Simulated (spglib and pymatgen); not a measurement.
```cif
data_F16Mg4Sr4
_chemical_formula_sum 'Sr4 Mg4 F16'
_space_group_name_H-M_alt 'Cmc21'
_space_group_IT_number 36
_space_group_name_Hall 'C 2c -2'
_cell_length_a 3.99356
_cell_length_b 14.60539
_cell_length_c 5.68747
_cell_angle_alpha 90.000
_cell_angle_beta 90.000
_cell_angle_gamma 90.000
loop_
_atom_site_label
_atom_site_type_symbol
_atom_site_symmetry_multiplicity
_atom_site_Wyckoff_symbol
_atom_site_fract_x
_atom_site_fract_y
_atom_site_fract_z
_atom_site_occupancy
Sr1 Sr 4 a 0.00000 0.65746 0.04460 1
Mg1 Mg 4 a 0.00000 0.08449 0.59536 1
F1 F 4 a 0.00000 0.16173 0.31016 1
F2 F 4 a 0.00000 0.03426 0.93052 1
F3 F 4 a 0.00000 0.20198 0.78907 1
F4 F 4 a 0.00000 0.41612 0.11328 1
```

Task: Treat the ions as point charges Sr +2, Mg +2, F -1: what are the Madelung potentials and the lattice sum per formula unit?

Result: Ewald energy -62.65 eV per SrMgF4 (-6045 kJ/mol). Potentials: Sr (4a) -18.01 V, Mg (4a) -22.46 V, F (4a at 0.000, 0.162, 0.310) 10.59 V, F (4a at 0.000, 0.034, 0.931) 11.72 V, F (4a at 0.000, 0.202, 0.789) 10.68 V, F (4a at 0.000, 0.416, 0.113) 11.37 V (zero of potential: the cell average). This is the point-charge term alone, without repulsion, polarisation or covalency.

Structure: Materials Project mp-1095258, relaxed with DFT. Worked out with spglib and pymatgen to 0.01 Å.
